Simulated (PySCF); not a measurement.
C2H2BFO2, SMILES O=C1COB1F. Atoms are numbered in the order given.

```xyz
8

O      1.2125    -1.6956     0.0000
C      0.3886    -0.8281     0.0000
C     -1.1658    -0.8458     0.0000
O     -1.2068     0.6190     0.0000
B      0.1443     0.7826     0.0000
F      0.7964     1.9182     0.0000
H     -1.6360    -1.2601    -0.9059
H     -1.6360    -1.2601     0.9059
```

Geometry optimised at B3LYP-D3(BJ)/def2-SVP. This is a generated structure with no PubChem entry under its InChIKey; it may be hypothetical.

The numbers are results of B3LYP-D3(BJ)/def2-SVP in PySCF, not measurements.

Harmonic, unscaled wavenumbers; measured fundamentals usually lie a few per cent lower.

Computed normal modes with their intensities:
```tsv
mode	ν (cm⁻¹)	IR (km/mol)	Raman (Å⁴/amu)	depolarisation	moving atoms (share of kinetic energy)
1	174	7.9	0.5	0.75	O 45 %, C 23 %, H 21 %, F 10 %
2	265	1.7	2.5	0.64	O 45 %, F 43 %
3	303	17.0	2.3	0.75	C 37 %, B 29 %, O 16 %, H 10 %, F 8 %
4	514	7.8	3.5	0.69	O 31 %, C 31 %, F 14 %, B 14 %, H 12 %
5	626	15.5	1.6	0.75	B 46 %, H 31 %, C 15 %
6	646	4.1	4.7	0.47	F 35 %, C 33 %, O 22 %
7	707	3.3	9.0	0.08	O 53 %, C 21 %, B 14 %, F 9 %
8	929	105.5	4.2	0.63	C 57 %, O 33 %
9	945	3.8	0.6	0.75	H 45 %, C 45 %
10	992	22.9	2.5	0.26	C 69 %, O 25 %
11	1154	0.6	7.7	0.75	H 89 %
12	1173	107.7	3.8	0.14	B 36 %, H 27 %, C 19 %, O 16 %
13	1303	38.8	2.2	0.72	H 43 %, B 22 %, O 16 %, C 16 %
14	1447	36.6	12.1	0.62	H 84 %
15	1548	363.6	1.9	0.16	B 69 %, F 13 %, H 8 %
16	1912	173.5	15.8	0.75	C 63 %, O 36 %
17	3058	12.4	134.9	0.09	H 95 %
18	3133	9.2	83.2	0.75	H 90 %, C 10 %
```
